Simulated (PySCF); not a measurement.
Gas-phase reaction: 3 AlH(CH3)2 → 3 AlH3 + C6H6 + 3 H2

Method: PySCF energies plus ideal-gas RRHO corrections (1 bar). † marks an energy on the PBE0/def2-TZVP geometry and frequencies; other levels use their own. CCSD(T) freezes the core. 6-31G* has spherical d functions here. All species are closed-shell singlets. B3LYP is the form with VWN-RPA correlation. Methyl groups turn as free rotors in AlH(CH3)2. AlH(CH3)2, AlH3: computed as isolated molecules; such fragments, hydroxides, amides, oligomers or adducts are transient or little studied in the gas. CCSD(T) isn't extrapolated to the basis-set limit. The harmonic model lacks anharmonicity and excited electronic states, which grow with temperature; levels with a mode under 35 cm⁻¹ are left out.

ΔH° and ΔS° at 298 K: B3LYP/6-31G* 414 kJ, 350 J/K; CCSD(T)/def2-SVP† 411 kJ, 349 J/K; HF/6-31G* 406 kJ, 351 J/K; HF/def2-TZVP† 401 kJ, 349 J/K.

Question: With the heat capacities included, give log10 K (1 bar) at 600, 1000, 1600, 1800, 2000 K from B3LYP/6-31G*, CCSD(T)/def2-SVP†, HF/6-31G*, HF/def2-TZVP†.

Answer: 
| T (K) | B3LYP/6-31G* | CCSD(T)/def2-SVP† | HF/6-31G* | HF/def2-TZVP† |
|---|---|---|---|---|
| 600 | -17.3 | -17.2 | -16.6 | -16.4 |
| 1000 | -2.4 | -2.5 | -2.0 | -2.0 |
| 1600 | 6.1 | 5.9 | 6.4 | 6.2 |
| 1800 | 7.6 | 7.4 | 7.9 | 7.7 |
| 2000 | 8.9 | 8.7 | 9.1 | 8.9 |
